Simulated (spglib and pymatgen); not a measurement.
Consider the following.

```
LiMgAl(MoO4)3
1.0
    6.79879     0.00000     0.00000
    1.41491     6.73714     0.00000
    0.81471     2.34392    11.26092
Li Mg Al Mo O
2 2 2 6 24
Direct
  0.67530   0.43720   0.58730
  0.32470   0.56280   0.41270
  0.69870   0.84060   0.97780
  0.30130   0.15940   0.02220
  0.30290   0.76990   0.62790
  0.69710   0.23010   0.37210
  0.20160   0.28670   0.68610
  0.79840   0.71330   0.31390
  0.74970   0.90570   0.64420
  0.25030   0.09430   0.35580
  0.74420   0.30190   0.05430
  0.25580   0.69810   0.94570
  0.68220   0.31200   0.20860
  0.31780   0.68800   0.79140
  0.28540   0.05000   0.63440
  0.71460   0.95000   0.36560
  0.70280   0.54880   0.96110
  0.29720   0.45120   0.03890
  0.61220   0.13710   0.99900
  0.38780   0.86290   0.00100
  0.00020   0.19260   0.04570
  0.99980   0.80740   0.95430
  0.68690   0.94770   0.78800
  0.31310   0.05230   0.21200
  0.33230   0.49300   0.60430
  0.66770   0.50700   0.39570
  0.01310   0.80080   0.63460
  0.98690   0.19920   0.36540
  0.24990   0.24330   0.83810
  0.75010   0.75670   0.16190
  0.59750   0.73200   0.61460
  0.40250   0.26800   0.38540
  0.70120   0.15220   0.54240
  0.29880   0.84780   0.45760
  0.94130   0.36030   0.66760
  0.05870   0.63970   0.33240
```

Question: Reduce this cell to its standard setting and name the space group.

Answer: Triclinic, point group -1, Pearson symbol aP36; the primitive cell holds 36 atoms. Sites, in one of the equivalent choices of origin:

Space group P-1 (No. 2); a = 6.799 Å, b = 6.884 Å, c = 11.531 Å, α = 77.68°, β = 85.95°, γ = 78.14°

```csv
atom,site,symmetry,x,y,z
Li,2i,1,0.3247,0.5628,0.4127
Mg,2i,1,0.3013,0.1594,0.0222
Al,2i,1,0.6971,0.2301,0.3721
Mo,2i,1,0.2016,0.2867,0.6861
Mo,2i,1,0.2503,0.0943,0.3558
Mo,2i,1,0.7442,0.3019,0.0543
O,2i,1,0.6822,0.3120,0.2086
O,2i,1,0.2854,0.0500,0.6344
O,2i,1,0.2972,0.4512,0.0389
O,2i,1,0.3878,0.8629,0.0010
O,2i,1,0.0002,0.1926,0.0457
O,2i,1,0.3131,0.0523,0.2120
O,2i,1,0.3323,0.4930,0.6043
O,2i,1,0.0131,0.8008,0.6346
O,2i,1,0.2499,0.2433,0.8381
O,2i,1,0.4025,0.2680,0.3854
O,2i,1,0.7012,0.1522,0.5424
O,2i,1,0.0587,0.6397,0.3324
```

Structure: Materials Project mp-1222672, relaxed with DFT. By spglib and pymatgen, symprec 0.01 Å.
